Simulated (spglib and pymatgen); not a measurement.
# K3ErF6 in P2₁/c

Space group P2₁/c (No. 14); a = 6.2438 Å, b = 6.5290 Å, c = 10.7852 Å, α = γ = 90.00°, β = 124.40°

| atom | site | symmetry | x | y | z |
|---|---|---|---|---|---|
| K | 2d | -1 | 0.5000 | 0.0000 | 0.5000 |
| K | 4e | 1 | 0.7277 | 0.0572 | 0.2458 |
| Er | 2a | -1 | 0.0000 | 0.0000 | 0.0000 |
| F | 4e | 1 | 0.2379 | 0.2709 | 0.0708 |
| F | 4e | 1 | 0.1088 | 0.9422 | 0.2241 |
| F | 4e | 1 | 0.3297 | 0.8248 | 0.0499 |

Task: Expand the sites to the full conventional cell.

Result: 20 atoms, in fractional coordinates:

```
atom       x       y       z
----  ------  ------  ------
K     0.5000  0.0000  0.5000
K     0.5000  0.5000  0.0000
K     0.2723  0.5572  0.2542
K     0.2723  0.9428  0.7542
K     0.7277  0.0572  0.2458
K     0.7277  0.4428  0.7458
Er    0.0000  0.0000  0.0000
Er    0.0000  0.5000  0.5000
F     0.2379  0.2291  0.5708
F     0.2379  0.2709  0.0708
F     0.7621  0.7291  0.9292
F     0.7621  0.7709  0.4292
F     0.1088  0.5578  0.7241
F     0.1088  0.9422  0.2241
F     0.8912  0.0578  0.7759
F     0.8912  0.4422  0.2759
F     0.3297  0.6752  0.5499
F     0.3297  0.8248  0.0499
F     0.6703  0.1752  0.9501
F     0.6703  0.3248  0.4501
```

Structure: Materials Project mp-1211695, relaxed with DFT. By spglib and pymatgen, symprec 0.01 Å.
